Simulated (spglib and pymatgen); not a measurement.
```cif
data_Cu12Se12
_chemical_formula_sum 'Cu12 Se12'
_space_group_name_H-M_alt 'Cmcm'
_space_group_IT_number 63
_space_group_name_Hall '-C 2c 2'
_cell_length_a 3.91058
_cell_length_b 7.03468
_cell_length_c 17.08085
_cell_angle_alpha 90.000
_cell_angle_beta 90.000
_cell_angle_gamma 90.000
loop_
_atom_site_label
_atom_site_type_symbol
_atom_site_symmetry_multiplicity
_atom_site_Wyckoff_symbol
_atom_site_fract_x
_atom_site_fract_y
_atom_site_fract_z
_atom_site_occupancy
Cu1 Cu 8 f 0.00000 0.64691 0.11253 1
Cu2 Cu 4 c 0.00000 0.43020 0.25000 1
Se1 Se 4 c 0.00000 0.24530 0.75000 1
Se2 Se 8 f 0.00000 0.01918 0.56993 1
```

Task: What layers does a cut along (100) meet, and what is the surface unit cell?

Result: Surface mesh 7.035 Å × 17.081 Å, angle 90.0°, area 120.16 Å². The stacking repeats (up to a lateral shift) every 1.955 Å. Layers (atoms within 0.1 Å grouped), per mesh:

```csv
layer,height (Å),atoms,gap to next (Å)
1,0.00,Cu6 Se6,1.96
```

Coordinates from mp-571486 of the Materials Project (computed, not measured). Analysis: spglib and pymatgen, 0.01 Å.
